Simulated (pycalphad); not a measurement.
Computed with pycalphad from the COST 507 light-alloy database (1999), at 1 atm. These are 1990s assessments: newer ones move some temperatures and phases. Amounts are mole fractions of atoms. Kinetics are ignored, which matters at the lower temperatures.

### Question
Give the equilibrium state of Ti-81.4Nb (at.%) at 2550 K.

### Answer
```
T = 2550.00 K, P = 101325 Pa, N = 1 mol of atoms
G = -188103 J/mol, H = 90073 J/mol, S = 109.09 J/(mol K)  (SER reference)
chemical potentials (J/mol): Ti -211091, Nb -182850
phase             fraction      x(Ti)      x(Nb)
LIQUID              0.6260     0.2180     0.7820
BCC_A2              0.3740     0.1325     0.8675
```

### Question
Give the equilibrium state of Ti-81.4Nb (at.%) at 750 K.

### Answer
bcc, fraction 0.930, with 87.5 Nb at.%; hcp, fraction 0.070, with 1.2 Nb at.%.

BCC_A2 is bcc.
